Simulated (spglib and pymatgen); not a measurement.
A powder of CeBPt3 is tetragonal.

Simulated powder pattern, Co Kα, λ = 1.79026 Å (kinematic, ideal powder, no thermal factors, no anomalous dispersion; the 18 strongest lines at most, above 1 %, up to 2θ = 90°):

```csv
2θ (°),I/Imax (%)
20.04,5.7
25.88,1.7
32.95,6.8
40.73,21
42.36,100
48.89,8.4
53.21,30
56.14,6.5
57.43,1.7
62.94,2.2
64.02,2.3
69.11,19
69.23,4.9
75.15,5.0
75.26,9.6
78.59,10
86.91,3.9
```

Task: What lattice and cell parameters give these lines?

Result: Centring P, a = b = 3.9976 Å, c = 5.1441 Å, α = β = γ = 90.00°. Lines: 20.04° (001), 25.88° (100), 32.95° (101), 40.73° (002), 42.36° (111), 48.89° (102), 53.21° (200), 56.14° (112), 57.43° (201), 62.94° (003), 64.02° (211), 69.11° (202), 69.23° (103), 75.15° (212), 75.26° (113), 78.59° (220), 86.91° (203). The structure behind the pattern has space group P4mm (No. 99); the lines alone need not fix it.

Coordinates from mp-22435 of the Materials Project (computed, not measured). Worked out with spglib and pymatgen to 0.01 Å.
